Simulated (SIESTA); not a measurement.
SIESTA 5.4.2, DFT, PBE, numerical atomic orbitals DZP, PseudoDojo PBE standard norm-conserving (rewritten from UPF to PSML): Rb2Ni3S4 (from the phase in space group 69, mp-1079718) (S4Ni3Rb2), 9 atoms, spin-polarised from a ferromagnetic start (2 μB on Ni), ending non-magnetic. Basis and mesh were picked for this test and aren't claimed converged.

- cell: 8.49, 7.48, 5.77 Å; 78.5, 59.7, 41.8°
- task: scf
- k mesh: 4×4×4
- PAO.BasisSize: DZP
- PAO.EnergyShift: 0.01 Ry
- MeshCutoff: 300 Ry
- ElectronicTemperature: 300 K
- MaxSCFIterations: 200
- SCF.DM.Tolerance: 0.0001
- Spin: polarized
- Diag.ParallelOverK: true
- SolutionMethod: diagon (default)
- Diag.Algorithm: Divide-and-Conquer (default)
- SCF.H.Tolerance: 0.001 eV (default)
- k-points (for each spin): 44
- basis orbitals: 127
- electrons: 96
- real-space mesh: 72×72×72

One run each.

All on 2 ranks. Base settings, kept where nothing else is said: SCF.Mixer.Method = Pulay, SCF.Mixer.Weight = 0.25, SCF.Mixer.History = 6, SCF.Mix.First = true (default), SCF.Mix = Hamiltonian (default), SCF.Mixer.Variant = stable (default). The settings tried:…
- SCF.Mixer.Weight = 0.02
- SCF.Mixer.Weight = 0.05
- SCF.Mixer.Weight = 0.01
- SCF.Mixer.Weight = 0.5
- SCF.Mixer.Method = linear, SCF.Mixer.Variant = not set
- SCF.Mixer.Method = Broyden, SCF.Mix = density, SCF.Mixer.Variant = not set
- SCF.Mixer.History = 2
- SCF.Mixer.Method = Broyden, SCF.Mixer.Variant = not set
- SCF.Mix.First = false
- SCF.Mix = charge
- the base settings
- SCF.Mixer.History = 3
- SCF.Mixer.Weight = 0.15
- SCF.Mixer.Variant = original+SVD

Task: Name the extremes by SCF iterations: fewest, most, and any that don't converge.

Result: Fewest SCF iterations, with those close behind: SCF.Mixer.Weight = 0.5 (15); the base settings (17); SCF.Mixer.Weight = 0.15 (17); SCF.Mixer.Method = Broyden, SCF.Mixer.Variant = not set (18). Most among those that reach the base run's result: SCF.Mixer.History = 2 (45); SCF.Mixer.Weight = 0.01 (40). No count from: SCF.Mixer.Method = linear, SCF.Mixer.Variant = not set (unfinished when stopped at the time that we allowed, after 183 SCF iterations); SCF.Mix = charge (unfinished when stopped at the time that we allowed, after 160 SCF iterations). All the others converged.

```csv
setting,SCF iterations,end
SCF.Mixer.Weight = 0.5,15,converged
the base settings,17,converged
SCF.Mixer.Weight = 0.15,17,converged
"SCF.Mixer.Method = Broyden, SCF.Mixer.Variant = not set",18,converged
SCF.Mixer.Variant = original+SVD,19,converged
SCF.Mix.First = false,20,converged
SCF.Mixer.Weight = 0.05,23,converged
"SCF.Mixer.Method = Broyden, SCF.Mix = density, SCF.Mixer.Variant = not set",25,converged
SCF.Mixer.Weight = 0.02,28,converged
SCF.Mixer.History = 3,36,converged
SCF.Mixer.Weight = 0.01,40,converged
SCF.Mixer.History = 2,45,converged
```
